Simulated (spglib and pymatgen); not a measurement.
## Y2Ni17 in P6₃/mmc

Space group P6₃/mmc (No. 194); a = 8.252 Å, b = 8.252 Å, c = 8.016 Å, α = 90.00°, β = 90.00°, γ = 120.00°

| atom | site | symmetry | x | y | z |
|---|---|---|---|---|---|
| Y | 2b | -6m2 | 0.0000 | 0.0000 | 0.2500 |
| Y | 2d | -6m2 | 0.6667 | 0.3333 | 0.2500 |
| Ni | 4f | 3m. | 0.3333 | 0.6667 | 0.1028 |
| Ni | 6g | .2/m. | 0.5000 | 0.5000 | 0.5000 |
| Ni | 12j | m.. | 0.0440 | 0.3717 | 0.2500 |
| Ni | 12k | .m. | 0.3304 | 0.1652 | 0.0218 |

Q: List all atoms of the conventional cell.

A: 38 atoms, in fractional coordinates:

```json
[
 {"atom": "Y", "x": "0.0000", "y": "0.0000", "z": "0.2500"},
 {"atom": "Y", "x": "0.0000", "y": "0.0000", "z": "0.7500"},
 {"atom": "Y", "x": "0.3333", "y": "0.6667", "z": "0.7500"},
 {"atom": "Y", "x": "0.6667", "y": "0.3333", "z": "0.2500"},
 {"atom": "Ni", "x": "0.3333", "y": "0.6667", "z": "0.1028"},
 {"atom": "Ni", "x": "0.3333", "y": "0.6667", "z": "0.3972"},
 {"atom": "Ni", "x": "0.6667", "y": "0.3333", "z": "0.6028"},
 {"atom": "Ni", "x": "0.6667", "y": "0.3333", "z": "0.8972"},
 {"atom": "Ni", "x": "0.0000", "y": "0.5000", "z": "0.0000"},
 {"atom": "Ni", "x": "0.0000", "y": "0.5000", "z": "0.5000"},
 {"atom": "Ni", "x": "0.5000", "y": "0.0000", "z": "0.0000"},
 {"atom": "Ni", "x": "0.5000", "y": "0.0000", "z": "0.5000"},
 {"atom": "Ni", "x": "0.5000", "y": "0.5000", "z": "0.0000"},
 {"atom": "Ni", "x": "0.5000", "y": "0.5000", "z": "0.5000"},
 {"atom": "Ni", "x": "0.0440", "y": "0.3717", "z": "0.2500"},
 {"atom": "Ni", "x": "0.0440", "y": "0.6723", "z": "0.2500"},
 {"atom": "Ni", "x": "0.3277", "y": "0.3717", "z": "0.2500"},
 {"atom": "Ni", "x": "0.3277", "y": "0.9560", "z": "0.2500"},
 {"atom": "Ni", "x": "0.3717", "y": "0.0440", "z": "0.7500"},
 {"atom": "Ni", "x": "0.3717", "y": "0.3277", "z": "0.7500"},
 {"atom": "Ni", "x": "0.6283", "y": "0.6723", "z": "0.2500"},
 {"atom": "Ni", "x": "0.6283", "y": "0.9560", "z": "0.2500"},
 {"atom": "Ni", "x": "0.6723", "y": "0.0440", "z": "0.7500"},
 {"atom": "Ni", "x": "0.6723", "y": "0.6283", "z": "0.7500"},
 {"atom": "Ni", "x": "0.9560", "y": "0.3277", "z": "0.7500"},
 {"atom": "Ni", "x": "0.9560", "y": "0.6283", "z": "0.7500"},
 {"atom": "Ni", "x": "0.1652", "y": "0.3304", "z": "0.5218"},
 {"atom": "Ni", "x": "0.1652", "y": "0.3304", "z": "0.9782"},
 {"atom": "Ni", "x": "0.1652", "y": "0.8348", "z": "0.5218"},
 {"atom": "Ni", "x": "0.1652", "y": "0.8348", "z": "0.9782"},
 {"atom": "Ni", "x": "0.3304", "y": "0.1652", "z": "0.0218"},
 {"atom": "Ni", "x": "0.3304", "y": "0.1652", "z": "0.4782"},
 {"atom": "Ni", "x": "0.6696", "y": "0.8348", "z": "0.5218"},
 {"atom": "Ni", "x": "0.6696", "y": "0.8348", "z": "0.9782"},
 {"atom": "Ni", "x": "0.8348", "y": "0.1652", "z": "0.0218"},
 {"atom": "Ni", "x": "0.8348", "y": "0.1652", "z": "0.4782"},
 {"atom": "Ni", "x": "0.8348", "y": "0.6696", "z": "0.0218"},
 {"atom": "Ni", "x": "0.8348", "y": "0.6696", "z": "0.4782"}
]
```

The structure is the DFT-relaxed one (GGA, GGA+U or r2SCAN) of Materials Project entry mp-1196175. By spglib and pymatgen, symprec 0.01 Å.
